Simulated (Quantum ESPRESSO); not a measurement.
**A self-consistent single point of WSi₂ (I4/mmm, 3 atoms in the cell) with Quantum ESPRESSO**

Computed with PBE, PseudoDojo standard norm-conserving (PBE) pseudopotentials (plane waves; Quantum ESPRESSO 7.5).

This input was run:

```fortran
&control
   calculation = 'scf'
   prefix = 'run'
   outdir = './tmp/'
   pseudo_dir = './'
   tprnfor = .true.
   tstress = .true.
/
&system
   ibrav = 0
   nat = 3
   ntyp = 2
   ecutwfc = 75
   occupations = 'smearing'
   smearing = 'fermi-dirac'
   degauss = 0.0099958
/
&electrons
   conv_thr = 1.0d-9
/
ATOMIC_SPECIES
Si    28.0850  Si.upf
W    183.8400  W.upf
ATOMIC_POSITIONS crystal
Si    0.6650000000    0.6650000000    0.0000000000
Si    0.3350000000    0.3350000000    0.0000000000
W     0.0000000000    0.0000000000    0.0000000000
K_POINTS automatic
10 10 10  0 0 0
CELL_PARAMETERS bohr
  -3.0439292676     3.0439292676     7.4249115779
   3.0439292676    -3.0439292676     7.4249115779
   3.0439292676     3.0439292676    -7.4249115779
```

Output, abridged:

```
     Message from routine setup:
     using ibrav=0 with symmetry is DISCOURAGED, use correct ibrav instead
     G-vector sticks info
     --------------------
     sticks:   dense  smooth     PW     G-vecs:    dense   smooth      PW
     Sum        1523    1523    517                24189    24189    4857

     bravais-lattice index     =            0
     lattice parameter (alat)  =       8.5826  a.u.
     unit-cell volume          =     275.1822 (a.u.)^3
     number of atoms/cell      =            3
     number of atomic types    =            2
     number of electrons       =        22.00
     number of Kohn-Sham states=           15
     kinetic-energy cutoff     =      75.0000  Ry
     charge density cutoff     =     300.0000  Ry
     scf convergence threshold =      1.0E-09
     mixing beta               =       0.7000
     number of iterations used =            8  plain     mixing
     Exchange-correlation= PBE
                           (   1   4   3   4   0   0   0)

     crystal axes: (cart. coord. in units of alat)
               a(1) = (  -0.354665   0.354665   0.865116 )
               a(2) = (   0.354665  -0.354665   0.865116 )
               a(3) = (   0.354665   0.354665  -0.865116 )

     reciprocal axes: (cart. coord. in units 2 pi/alat)
               b(1) = (  0.000000  1.409783  0.577957 )
               b(2) = (  1.409783  0.000000  0.577957 )
               b(3) = (  1.409783  1.409783  0.000000 )

     ./Si.upf
     Pseudo is Norm-conserving + core correction, Zval =  4.0
     Using radial grid of 1510 points,  6 beta functions with:

     ./W.upf
     Pseudo is Norm-conserving + core correction, Zval = 14.0
     Using radial grid of 1396 points,  8 beta functions with:

     atomic species   valence    mass     pseudopotential
     Si                4.00    28.08500     Si( 1.00)
     W                14.00   183.84000     W ( 1.00)

     16 Sym. Ops., with inversion, found

   Cartesian axes

     site n.     atom                  positions (alat units)
         1        Si     tau(   1) = (   0.0000000   0.0000000   1.1506046  )
         2        Si     tau(   2) = (   0.0000000   0.0000000   0.5796279  )
         3        W      tau(   3) = (   0.0000000   0.0000000   0.0000000  )

     number of k points=   102  Fermi-Dirac smearing, width (Ry)=  0.0100

     Number of k-points >= 100: set verbosity='high' to print them.

     Dense  grid:    24189 G-vectors     FFT dimensions: (  48,  48,  48)

     Initial potential from superposition of free atoms

     starting charge      21.9983, renormalised to      22.0000

     Self-consistent Calculation

     iteration #  1     ecut=    75.00 Ry     beta= 0.70
     Davidson diagonalization with overlap
     ethr =  1.00E-02,  avg # of iterations =  3.7

     Threshold (ethr) on eigenvalues was too large:
     Diagonalizing with lowered threshold

     Davidson diagonalization with overlap
     ethr =  1.53E-04,  avg # of iterations =  5.4

     total energy              =    -168.70243324 Ry
     estimated scf accuracy    <       0.03711154 Ry

     iteration #  2     ecut=    75.00 Ry     beta= 0.70
     Davidson diagonalization with overlap
     ethr =  1.69E-04,  avg # of iterations =  1.8

     total energy              =    -168.70523750 Ry
     estimated scf accuracy    <       0.00224955 Ry

     iteration #  3     ecut=    75.00 Ry     beta= 0.70
     Davidson diagonalization with overlap
     ethr =  1.02E-05,  avg # of iterations =  4.7

     total energy              =    -168.70545958 Ry
     estimated scf accuracy    <       0.00140119 Ry

   [... 4 blocks of this kind left out ...]

     iteration #  8     ecut=    75.00 Ry     beta= 0.70
     Davidson diagonalization with overlap
     ethr =  4.08E-10,  avg # of iterations =  1.9

     total energy              =    -168.70585023 Ry
     estimated scf accuracy    <          1.8E-09 Ry

     iteration #  9     ecut=    75.00 Ry     beta= 0.70
     Davidson diagonalization with overlap
     ethr =  8.00E-12,  avg # of iterations =  4.9

     End of self-consistent calculation

     Number of k-points >= 100: set verbosity='high' to print the bands.

     the Fermi energy is    16.5718 ev

!    total energy              =    -168.70585024 Ry
     estimated scf accuracy    <          7.9E-10 Ry
     smearing contrib. (-TS)   =      -0.00186318 Ry
     internal energy E=F+TS    =    -168.70398705 Ry

     The total energy is F=E-TS. E is the sum of the following terms:
     one-electron contribution =     -31.78870571 Ry
     hartree contribution      =      27.67552413 Ry
     xc contribution           =     -39.68494347 Ry
     ewald contribution        =    -124.90586200 Ry

     convergence has been achieved in   9 iterations

     Forces acting on atoms (cartesian axes, Ry/au):

     atom    1 type  1   force =     0.00000000    0.00000000    0.00384120
     atom    2 type  1   force =     0.00000000    0.00000000   -0.00384120
     atom    3 type  2   force =    -0.00000000   -0.00000000    0.00000000

     Total force =     0.005432     Total SCF correction =     0.000015

          total   stress  (Ry/bohr**3)                   (kbar)     P=       15.30
   0.00010530   0.00000000   0.00000000           15.49        0.00        0.00
   0.00000000   0.00010530   0.00000000            0.00       15.49        0.00
   0.00000000   0.00000000   0.00010148            0.00        0.00       14.93

   JOB DONE.
```

The run converged in 9 iterations.

The starting cell has typed, rounded lattice constants, without a prior relaxation at this level. Its lattice was rescaled by a random factor within 2.5 % of one. Spin polarisation is off.

Cost on one core of a shared machine: roughly 3 min.
